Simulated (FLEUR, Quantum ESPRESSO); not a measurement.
A FLEUR input for a self-consistent single point of HfNi (P1, 4 atoms in the cell) (DFT, PBEsol, all-electron FLAPW (FLEUR), scalar-relativistic valence):

Input of the input generator:

```
HfNi FLAPW
&input film=f /
0.3095975551 -0.9508676847 0.0000000000
0.3095975551 0.9508676847 0.0000000000
0.0000000000 0.0000000000 0.7802915050
9.7717801544
1.0 1.0 1.0

4
72 0.8595950000 0.1397840000 0.7452090000
72 0.1460810000 0.8619800000 0.2491750000
28 0.5766860000 0.4088590000 0.7559630000
28 0.4176390000 0.5893770000 0.2496530000

&comp jspins=1 /
&exco xctyp='PBEs' /
&kpt div1=6 div2=6 div3=5 gamma=t /
&end /
```

```xml
<?xml version="1.0" encoding="UTF-8" standalone="no"?>
<fleurInput fleurInputVersion="0.39">
   <comment>
      HfNi FLAPW                                                                                          
   </comment>
   <calculationSetup>
      <cutoffs Kmax="3.4" Gmax="13.6" GmaxXC="13.6" numbands="0"/>
      <scfLoop itmax="100" minDistance="0.00001" maxIterBroyd="99" imix="Anderson" alpha="0.05" precondParam="0.0" spinf="2.0"/>
      <coreElectrons ctail="T" frcor="F" kcrel="0" coretail_lmax="0"/>
      <xcFunctional name="PBEs" relativisticCorrections="F"/>
      <magnetism jspins="1"/>
      <soc l_soc="F" theta="0.0" phi="0.0" spav="F"/>
      <expertModes spex="0" secvar="F"/>
      <geometryOptimization l_f="T" forcealpha="1.0" forcemix="BFGS" epsdisp="0.00001" epsforce="0.00001"/>
      <ldaU l_linMix="F" mixParam="0.05" spinf="1.0"/>
   </calculationSetup>
   <cell>
      <bzIntegration valenceElectrons="84.0" mode="hist" fermiSmearingEnergy="0.00367493">
         <kPointListSelection listName="default-1"/>
         <!-- k-points included here -->
         <xi:include xmlns:xi="http://www.w3.org/2001/XInclude" href="kpts.xml"> </xi:include>
      </bzIntegration>
      <!-- symmetry operations included here -->
      <xi:include xmlns:xi="http://www.w3.org/2001/XInclude" href="sym.xml"> </xi:include>
      <bulkLattice scale="1.0">
         <bravaisMatrix>
            <row-1>    3.0253192447769401    -9.2916699708117374     0.0000000000000000</row-1>
            <row-2>    3.0253192447769401     9.2916699708117374     0.0000000000000000</row-2>
            <row-3>    0.0000000000000000     0.0000000000000000     7.6248370432059085</row-3>
         </bravaisMatrix>
      </bulkLattice>
   </cell>
   <atomSpecies>
      <species name="Hafnium (Hf)" element="Hf" atomicNumber="72">
         <mtSphere radius="2.29" gridPoints="791" logIncrement="0.017"/>
         <atomicCutoffs lmax="8" lnonsphr="6"/>
         <electronConfig flipSpins="F">
            <coreConfig>(1s1/2) (2s1/2) (2p1/2) (2p3/2) (3s1/2) (3p1/2) (3p3/2) (4s1/2) (3d3/2) (3d5/2) (4p1/2) (4p3/2) (4d3/2) (4d5/2)</coreConfig>
            <valenceConfig>(5s1/2) (5p1/2) (5p3/2) (6s1/2) (4f5/2) (4f7/2) (5d3/2) (5d5/2)</valenceConfig>
            <stateOccupation state="(5d3/2)" spinUp="0.4" spinDown="0.4"/>
            <stateOccupation state="(5d5/2)" spinUp="0.6" spinDown="0.6"/>
         </electronConfig>
         <energyParameters s="6" p="6" d="5" f="5"/>
         <lo type="SCLO" l="0" n="5" eDeriv="0"/>
         <lo type="SCLO" l="1" n="5" eDeriv="0"/>
         <lo type="SCLO" l="3" n="4" eDeriv="0"/>
      </species>
      <species name="Nickel (Ni)" element="Ni" atomicNumber="28">
         <mtSphere radius="2.29" gridPoints="791" logIncrement="0.016"/>
         <atomicCutoffs lmax="8" lnonsphr="6"/>
         <electronConfig flipSpins="F">
            <coreConfig>(1s1/2) (2s1/2) (2p1/2) (2p3/2) (3s1/2)</coreConfig>
            <valenceConfig>(3p1/2) (3p3/2) (4s1/2) (3d3/2) (3d5/2)</valenceConfig>
            <stateOccupation state="(3d3/2)" spinUp="1.6" spinDown="1.6"/>
            <stateOccupation state="(3d5/2)" spinUp="2.4" spinDown="2.4"/>
         </electronConfig>
         <energyParameters s="4" p="4" d="3" f="4"/>
         <lo type="SCLO" l="1" n="3" eDeriv="0"/>
      </species>
   </atomSpecies>
   <atomGroups>
      <atomGroup species="Hafnium (Hf)">
         <relPos label="                   1">-.1404050000 .1397840000 -.2547910000</relPos>
         <force calculate="T" relaxXYZ="TTT"/>
      </atomGroup>
      <atomGroup species="Hafnium (Hf)">
         <relPos label="                   2">.1460810000 -.1380200000 .2491750000</relPos>
         <force calculate="T" relaxXYZ="TTT"/>
      </atomGroup>
      <atomGroup species="Nickel (Ni)">
         <relPos label="                   3">-.4233140000 .4088590000 -.2440370000</relPos>
         <force calculate="T" relaxXYZ="TTT"/>
      </atomGroup>
      <atomGroup species="Nickel (Ni)">
         <relPos label="                   4">.4176390000 -.4106230000 .2496530000</relPos>
         <force calculate="T" relaxXYZ="TTT"/>
      </atomGroup>
   </atomGroups>
   <output dos="F" band="F" slice="F">
      <checks vchk="F" cdinf="F"/>
      <bandDOS minEnergy="-.5*Htr" maxEnergy="0.5*Htr" sigma="0.015" storeEVData="T"/>
      <vacuumDOS vacdos="F" integ="F" star="F" nstars="0" locx1="0.0" locy1="0.0" locx2="0.0" locy2="0.0" nstm="0" tworkf="0.0"/>
      <unfoldingBand unfoldBand="F" supercellX="1" supercellY="1" supercellZ="1"/>
      <plotting iplot="0" polar="F">
         <plot TwoD="T" vec1="  1.0  0.0  0.0" vec2="  0.0  1.0  0.0" vec3="  0.0  0.0  1.0" zero="  0.0  0.0  0.0" file="plot"/>
      </plotting>
      <chargeDensitySlicing numkpt="0" minEigenval="0.0" maxEigenval="0.0" nnne="0" pallst="F"/>
      <specialOutput eonly="F"/>
      <magneticCircularDichroism mcd="F" energyLo="-10.0" energyUp="0.0"/>
   </output>
  <!-- We include the file relax.xml here to enable relaxations (see documentation) -->
  <xi:include xmlns:xi="http://www.w3.org/2001/XInclude" href="relax.xml"> <xi:fallback/> </xi:include>
</fleurInput>
```

Task: Write the same calculation as an input for Quantum ESPRESSO.

Result: This is the input that was run; spellings and numerical settings could be chosen otherwise.

```fortran
&CONTROL
  calculation = 'scf'
  prefix = 'scf'
  outdir = './work'
  pseudo_dir = './'
  tprnfor = .true.
  tstress = .true.
/
&SYSTEM
  ibrav = 0
  nat = 4
  ntyp = 2
  ecutwfc = 50
  ecutrho = 400
  occupations = 'smearing'
  smearing = 'fd'
  degauss = 0.0073499
/
&ELECTRONS
  conv_thr = 1.0e-11
  mixing_beta = 0.3
/
ATOMIC_SPECIES
Hf   178.4900  hf_pbesol_v1.uspp.F.UPF
Ni    58.6934  ni_pbesol_v1.4.uspp.F.UPF
ATOMIC_POSITIONS {crystal}
Hf    0.859595000    0.139784000    0.745209000
Hf    0.146081000    0.861980000    0.249175000
Ni    0.576686000    0.408859000    0.755963000
Ni    0.417639000    0.589377000    0.249653000
K_POINTS {automatic}
6 6 5  0 0 0
CELL_PARAMETERS {angstrom}
   1.600930000    -4.916940000     0.000000000
   1.600930000     4.916940000     0.000000000
   0.000000000     0.000000000     4.034890000
```

Basis settings and potentials, where a program has them, do not carry over. This input uses DFT, PBEsol, plane waves, GBRV 1.5 ultrasoft (PBESOL) pseudopotentials.

The starting cell comes from a database of computed structures (which also holds hypothetical and non-ambient phases and stackings), without a prior relaxation at this level. Its atoms were displaced at random from the sites of space group no. 63.
